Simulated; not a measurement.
Output of an unnamed-code run (abridged):

```
WARN output.stress: scf.convergence.dr2_threshold = 1e-7 eV (the SCF's general default) is looser than the 6e-10 eV advised for a printed stress (1e-10 eV for …
WARN output.stress: scf.exx.energy_threshold = 1e-6 eV is looser than the 6e-8 eV advised for a stress under a hybrid functional (1e-8 eV for each atom of the …
WARN dft: RAYON_NUM_THREADS=1 ignored (pool sized by the plan → 1); use --threads N
Pseudopotentials: kind: paw
Pseudopotential: Rb, paw, valence charge 9
Pseudopotential: Mg, paw, valence charge 10
Pseudopotential: Sb, paw, valence charge 15
Pseudopotential: O, paw, valence charge 6
davidson cushion auto → on  (no smearing: the cushion is to keep the highest requested band from converging to the state above it …
Crystal: 6 atoms, lattice volume = 128.996 Å³
Basis set: ecut = 420.4159175005146 eV, 2539 PW (Γ), exchange–correlation on 72×72×72 points (8 copies of the dense FFT grid, shifted against one another)
Bands: 32, of which v1, the nominal top of the filled ones, is band 26 counted from 1 (25 counted from 0)
Symmetry: 1 space group operations
Space group: P1 (ITA 1), of the structure as read, at distance tolerance 5.1e-5 Å
k-points: 14 of 27 (time reversal used)
PAW frozen core: Rb, regenerated for the run's functional, and the local potential with it
PAW frozen core: Mg, regenerated for the run's functional, and the local potential with it
PAW frozen core: Sb, regenerated for the run's functional, and the local potential with it
PAW frozen core: O, regenerated for the run's functional, and the local potential with it
Initial density: superposition of atomic densities (neutral atoms: chi_scale 0, normalization atom), corrected by the library's trained network
Initial wavefunctions: pseudopotential atomic-orbital guess
Eigensolver: davidson
Functional: x = pbe(κ = 0.804, μ = 0.2195149727645171), c = pbe(β = 0.06672455060314922), warm-up for x = pbe(κ = 0.804, μ = 0.2195149727645171) + 0.25 (exact − pbe) at short range (hse, ω = 0.20786987370883472 Å⁻¹), c = pbe(β = [...]
   [... inner SCF lines left out ...]
SCF 1 stopped early in 4 iterations: F = -13380.685406 eV  dr2 = 8.38e-5
Functional: x = pbe(κ = 0.804, μ = 0.2195149727645171) + 0.25 (exact − pbe) at short range (hse, ω = 0.20786987370883472 Å⁻¹), c = pbe(β = 0.06672455060314922); HSE06 as pw.x's `hse` composes it (authors' and Libxc's form: `xc: wpbeh`)
Exchange kernel: α = 0.2500, screened, ω = 0.2079 Å⁻¹, Wigner–Seitz truncation, v(0) = 1031.9607 eV·Å³, q-mesh 3×3×3, nearest image of the exchange supercell L = 15.70 Å, pair-density grid 24×24×24, without the augmentation charges, whose exchange [...]
SCF 2 stopped early in 7 iterations: F = -13386.885987 eV  dr2 = 4.71e-6
hybrid outer 1: dexx = +1.778e-2 eV, tail = 1.02e-4 eV
Exchange kernel: α = 0.2500, screened, ω = 0.2079 Å⁻¹, Wigner–Seitz truncation, v(0) = 1031.9607 eV·Å³, q-mesh 3×3×3, nearest image of the exchange supercell L = 15.70 Å, pair-density grid 24×24×24, without the augmentation charges, whose exchange [...]
SCF 3 converged in 5 iterations: F = -13386.885798 eV  dr2 = 2.01e-9
hybrid outer 2: dexx = +1.235e-6 eV, tail = 2.78e-8 eV, Δε = 2.72e-3 eV (about 7.66e-5 eV left of the loop's levels), ΔF = 1.19e-2 eV/Å (tail 1.46e-3)
Exchange kernel: α = 0.2500, screened, ω = 0.2079 Å⁻¹, Wigner–Seitz truncation, v(0) = 1031.9607 eV·Å³, q-mesh 3×3×3, nearest image of the exchange supercell L = 15.70 Å, pair-density grid 24×24×24, without the augmentation charges, whose exchange [...]
SCF 4 converged in 2 iterations: F = -13386.885798 eV  dr2 = 2.23e-10
hybrid outer 3: dexx = +4.431e-10 eV, tail = 4.99e-10 eV, Δε = 8.25e-5 eV (about 1.68e-5 eV left of the loop's levels), ΔF = 2.42e-4 eV/Å (tail 2.00e-4)
hybrid SCF converged: 3 outer / 14 inner (+4 warm-up), last move |dexx| = 4.43e-10 eV, tail = 4.99e-10 eV
Stability not checked (fock_operator)
Free energy (F): -13386.885798 eV
Frozen-core exchange: fock
Harris-Foulkes:  -13386.885798 eV  (|F-HF|=2.73e-11)
Internal energy: -13386.885798 eV  (E = F + TS)
E sigma→0 (E₀):  -13386.885798 eV
Fermi energy:    3.986670 eV
--- Per-component energies (eV) ---
  E_band       = -830.566400
  E_kinetic    = 1005.005954
  E_local      = -6019.321968  (includes V_loc(G=0)·N_el)
  E_nonlocal   = 773.078963
  E_hartree    = 2377.318607
  E_xc         = -418.289629
  E_vxc        = -442.978232  (∫ρ·V_xc dr)
  E_exx        = -170.409050  (= α·E_x^exact, valence–valence)
  E_paw        = -7901.542620  (= ΣΔE_a)
  E_vpaw       = -560.177439  (= ΣTr[D̂ρ^β])
  E_aug_tail   = 0.007192  (compensation charges beyond the density's cutoff)
  E_ewald      = -3032.274595
  E_core_change = -0.458653  (= ΣΔE_core)
  E_smearing   = -0.000000  (= −TS)
  E_closure    = 0.000002  (closes the sum)
  Σ components = -13386.885798   (vs F -13386.885798, Δ=0.00e0)
--- Forces (eV/Å), atoms counted from 1 ---
  atom   1  Rb    -0.03183154     0.06384210    -0.03541897
  atom   2  Mg     0.03496490    -0.21343647    -0.15889295
  atom   3  Sb     0.83350422    -1.07591662     1.86229935
  atom   4  O      0.00666455     1.36104543    -0.84972360
  atom   5  O     -0.59168404    -0.31667328    -0.64988431
  atom   6  O     -0.25161507     0.18114675    -0.16835038
  max |Σ_I F_I| component: 2.91e-5 eV/Å
--- Stress (GPa, compression-positive) ---
       -3.220750      -0.465818      -0.923108
       -0.465818      -3.899246       1.044753
       -0.923107       1.044753       0.443569
  P = ⅓ Tr σ = -2.2255 GPa (-22.255 kbar)
  The stress holds the Pulay correction. Without it, at fixed plane waves, as pw.x and ABINIT print it: P = -2.4396 GPa
--- Band table (eV; the first three rows and the last of 14) ---
  k-point 0: bands = ["-74.8149", "-39.8161", "-39.6799", "-39.6790", "-26.8402", "-26.8012", "-26.6424", "-26.6278", "-26.5945", "-24.1903", "-15.9521", "-14.8253", "-14.6012", "-7.2113", "-7.1719", "-7.0946", "-4.8271", "-0.8348", "-0.7435", [...]
  k-point 1: bands = ["-74.8149", "-39.8161", "-39.6799", "-39.6790", "-26.8400", "-26.8007", "-26.6425", "-26.6276", "-26.5946", "-24.1883", "-15.8870", "-14.8242", "-14.7070", "-7.1848", "-7.1644", "-7.0940", "-4.8706", "-1.1080", "-0.7230", [...]
  k-point 2: bands = ["-74.8149", "-39.8161", "-39.6799", "-39.6790", "-26.8402", "-26.8013", "-26.6424", "-26.6278", "-26.5944", "-24.1897", "-15.9044", "-14.8268", "-14.6838", "-7.1795", "-7.1549", "-7.0976", "-4.5905", "-1.3220", "-0.7520", [...]
  k-point 13: bands = ["-74.8149", "-39.8161", "-39.6800", "-39.6790", "-26.8388", "-26.8000", "-26.6423", "-26.6276", "-26.5949", "-24.1862", "-15.8955", "-14.8579", "-14.6354", "-7.2252", "-7.1895", "-7.1135", "-5.5342", "-0.6230", "-0.4535", [...]
```

The structure:

```xyz
6
Lattice="3.1430 1.8146 3.7696 -3.1430 1.8146 3.7696 0.0000 -3.6292 3.7696" Properties=species:S:1:pos:R:3 pbc="T T T"
Rb     0.0268    -0.0178    10.1184
Mg     0.0024     0.0036     3.6270
Sb    -0.0176     0.0415     6.4193
O     -0.0030    -1.7327     7.3618
O      1.4676     0.8781     7.4043
O     -1.4762     0.8273     7.3695
```

### Question
Reconstruct the input of this run.

### Answer
Other spellings and defaults could give the same log, and not every line can be read from it. The input that was run (DFT, HSE06, plane waves, default PAW files made with PBE):

Input for the unnamed code:
```yaml
crystal:
  lattice:
    - [3.14301000, 1.81461800, 3.76959300]
    - [-3.14301000, 1.81461800, 3.76959300]
    - [0.00000000, -3.62923500, 3.76959300]
  atoms:
    - { symbol: Rb, position: [0.89736300, 0.88883100, 0.89801300] }
    - { symbol: Mg, position: [0.32143900, 0.32067800, 0.32006000] }
    - { symbol: Sb, position: [0.56864100, 0.57424800, 0.56001400] }
    - { symbol: O, position: [0.49136200, 0.49231900, 0.96925800] }
    - { symbol: O, position: [0.96885700, 0.50191900, 0.49343300] }
    - { symbol: O, position: [0.49280700, 0.96247300, 0.49969300] }
basis:
  ecutwfc: 30.9 Ry
kpoints:
  mp_grid:
    grid: [3, 3, 3]
    shift: [0.5, 0.5, 0.5]
hamiltonian:
  xc: hse06
  pseudopotentials:
    kind: paw
scf:
  occupations:
    method: fixed
output:
  forces: true
  eigenvalues: true
  stress: true
```

The starting cell comes from a database of computed structures (which also holds hypothetical and non-ambient phases and stackings), without a prior relaxation at this level. Its atoms were displaced at random from the sites of space group no. 160. Spin-orbit coupling is off. Forces in this geometry exceed 1 eV/Å. The unnamed code's pressure includes its estimate of the finite-basis (Pulay) stress. The shifted mesh does not hold Γ, so a gap read on it misses any band edge there.

The unnamed code is a program for electronic structure.
